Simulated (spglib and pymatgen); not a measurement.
```cif
data_Cs4Cu4S16
_chemical_formula_sum 'Cs4 Cu4 S16'
_space_group_name_H-M_alt 'P212121'
_space_group_IT_number 19
_space_group_name_Hall 'P 2ac 2ab'
_cell_length_a 5.23300
_cell_length_b 8.93368
_cell_length_c 13.75770
_cell_angle_alpha 90.000
_cell_angle_beta 90.000
_cell_angle_gamma 90.000
loop_
_atom_site_label
_atom_site_type_symbol
_atom_site_symmetry_multiplicity
_atom_site_Wyckoff_symbol
_atom_site_fract_x
_atom_site_fract_y
_atom_site_fract_z
_atom_site_occupancy
Cs1 Cs 4 a 0.32559 0.57949 0.16323 1
Cu1 Cu 4 a 0.53475 0.14403 0.06144 1
S1 S 4 a 0.43633 0.06159 0.57602 1
S2 S 4 a 0.88221 0.29189 0.09035 1
S3 S 4 a 0.15061 0.14212 0.14742 1
S4 S 4 a 0.31919 0.40946 0.40208 1
```

Question: How many optical modes are there at Γ, of which symmetry, and which show in IR and Raman spectra?

Answer: Point group 222, 24 atoms in the primitive cell, 72 modes. Γ = 18A + 18B1 + 18B2 + 18B3. Acoustic: B1 + B2 + B3. IR active: 17B1 + 17B2 + 17B3. Raman active: 18A + 17B1 + 17B2 + 17B3. Silent: none. (Labels as in phonopy's character tables, standard setting.)

Coordinates from mp-18003 of the Materials Project (computed, not measured). Analysis: spglib and pymatgen, 0.01 Å.
